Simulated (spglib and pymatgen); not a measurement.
Space group P-62m (No. 189); a = b = 9.4803 Å, c = 3.2089 Å, α = β = 90.00°, γ = 120.00°

| atom | site | symmetry | x | y | z |
|---|---|---|---|---|---|
| Na | 1a | -62m | 0.0000 | 0.0000 | 0.0000 |
| Na | 3g | m2m | 0.3014 | 0.3014 | 0.5000 |
| Y | 2d | -6.. | 0.3333 | 0.6667 | 0.5000 |
| Ir | 3f | m2m | 0.0000 | 0.3302 | 0.0000 |
| O | 3g | m2m | 0.8031 | 0.8031 | 0.5000 |
| O | 3g | m2m | 0.5435 | 0.5435 | 0.5000 |
| O | 6j | m.. | 0.2430 | 0.4599 | 0.0000 |

Problem. Decompose the zone-centre vibrations into irreducible representations and say which are IR or Raman active.

Solution. Point group -6m2, 21 atoms in the primitive cell, 63 modes. Γ = 6A1' + 6A2' + 15E' + 2A1'' + 7A2'' + 6E''. Acoustic: E' + A2''. IR active: 14E' + 6A2''. Raman active: 6A1' + 14E' + 6E''. Silent: 6A2' + 2A1''. (Labels as in phonopy's character tables, standard setting.)

Coordinates from mp-1210185 of the Materials Project (computed, not measured). Worked out with spglib and pymatgen to 0.01 Å.
